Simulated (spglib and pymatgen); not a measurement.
```
CELL_PARAMETERS angstrom
      2.43117     1.40364     8.74090
     -2.43117     1.40364     8.74090
      0.00000    -2.80727     8.74090
ATOMIC_POSITIONS crystal
  Ta 0.83357 0.83357 0.83357
  Ta 0.16643 0.16643 0.16643
  Ta 0.65467 0.65467 0.65467
  Ta 0.34533 0.34533 0.34533
  Ta 0.55063 0.55063 0.55063
  Ta 0.44937 0.44937 0.44937
  Fe 0.00000 0.00000 0.00000
  Fe 0.40474 0.91011 0.91010
  Fe 0.59526 0.08990 0.08990
  Fe 0.91010 0.40474 0.91010
  Fe 0.08989 0.59526 0.08990
  Fe 0.91010 0.91010 0.40474
  Fe 0.08990 0.08989 0.59526
```

Question: Give the reciprocal lattice vectors (with 2π) and the volume of the Brillouin zone.

Answer: rows in 1/Å:
```
 1.2922   0.7461   0.2396
-1.2922   0.7461   0.2396
 0.0000  -1.4921   0.2396
```

Zone volume 1.386 Å⁻³.

Question: Reduce the Γ-centred 11×11×11 Monkhorst–Pack mesh by symmetry and time reversal: how many points are left?

Answer: 146 of 1331.

The structure is the DFT-relaxed one (GGA, GGA+U or r2SCAN) of Materials Project entry mp-1104956. By spglib and pymatgen, symprec 0.01 Å.
